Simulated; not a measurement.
Si, cell Si64, first heated far above this temperature, then brought to it [in the run: it was liquid; mean temperature 2185 K (target 2110 K); density 2.43 g/cm³, volume -4 % from the start crystal's; mean pressure 0.5 GPa against a target of 0; one k-point, which a denser mesh shifts by 0.0 GPa in pressure and 0.09 eV/Å in forces].  Bonds are counted up to Si-Si 3.34 Å.

Problem. What distribution of Si-Si-Si angles does PBE give?

Solution. mean 98°, standard deviation 33°.
```
angle (°) | p (1/°)
      1.5 |  0.0000
      4.5 |  0.0000
      7.5 |  0.0000
     10.5 |  0.0000
     13.5 |  0.0000
     16.5 |  0.0000
     19.5 |  0.0000
     22.5 |  0.0000
     25.5 |  0.0000
     28.5 |  0.0000
     31.5 |  0.0000
     34.5 |  0.0000
     37.5 |  0.0001
     40.5 | ### 0.0011
     43.5 | ########### 0.0040
     46.5 | ##################### 0.0075
     49.5 | ########################### 0.0097
     52.5 | ############################## 0.0107
     55.5 | ############################# 0.0106
     58.5 | ############################ 0.0100
     61.5 | ########################### 0.0096
     64.5 | ########################## 0.0092
     67.5 | ######################### 0.0091
     70.5 | ######################### 0.0091
     73.5 | ######################### 0.0091
     76.5 | ########################## 0.0093
     79.5 | ########################### 0.0096
     82.5 | ########################### 0.0095
     85.5 | ########################### 0.0095
     88.5 | ############################ 0.0100
     91.5 | ############################ 0.0100
     94.5 | ############################ 0.0099
     97.5 | ########################### 0.0098
    100.5 | ############################ 0.0099
    103.5 | ########################### 0.0096
    106.5 | ########################## 0.0094
    109.5 | ########################## 0.0094
    112.5 | ######################### 0.0090
    115.5 | ######################## 0.0086
    118.5 | ######################## 0.0085
    121.5 | ####################### 0.0084
    124.5 | ###################### 0.0077
    127.5 | ##################### 0.0074
    130.5 | #################### 0.0071
    133.5 | ################### 0.0069
    136.5 | ################## 0.0064
    139.5 | ################# 0.0062
    142.5 | ################ 0.0057
    145.5 | ############### 0.0055
    148.5 | ############## 0.0051
    151.5 | ############# 0.0046
    154.5 | ############ 0.0043
    157.5 | ########### 0.0038
    160.5 | ######### 0.0032
    163.5 | ######## 0.0028
    166.5 | ###### 0.0022
    169.5 | ##### 0.0018
    172.5 | ### 0.0012
    175.5 | ## 0.0008
    178.5 | # 0.0003
```
